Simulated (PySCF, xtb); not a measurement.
C4H9O, SMILES OCCC[CH2], multiplicity 2. The values are those of a single conformer.

Harmonic wavenumbers (cm⁻¹) from GFN2-xTB in xtb at its own minimum, in rising order: 85, 97, 131, 247, 339, 363, 440, 508, 797, 821, 919, 973, 1043, 1071, 1097, 1133, 1169, 1183, 1256, 1285, 1311, 1332, 1355, 1404, 1454, 1482, 1486, 2831, 2861, 2957, 2980, 2986, 2988, 3135, 3180, 3543.

Problem. What does PBE-D3(BJ)/def2-SVP (PySCF 2.14.0) give at its own minimum? (Estimate from the structure and the level; the computed values follow.)

Solution. 107, 138, 148, 244, 317, 355, 461, 503, 763, 788, 877, 932, 1010, 1063, 1088, 1094, 1140, 1173, 1257, 1271, 1308, 1346, 1365, 1380, 1393, 1417, 1440, 2865, 2890, 2942, 2972, 2997, 3022, 3072, 3185, 3698. Paired by order, the mean absolute difference is 28 cm⁻¹ and the zero-point energies are 74.7 and 74.4 kcal/mol.
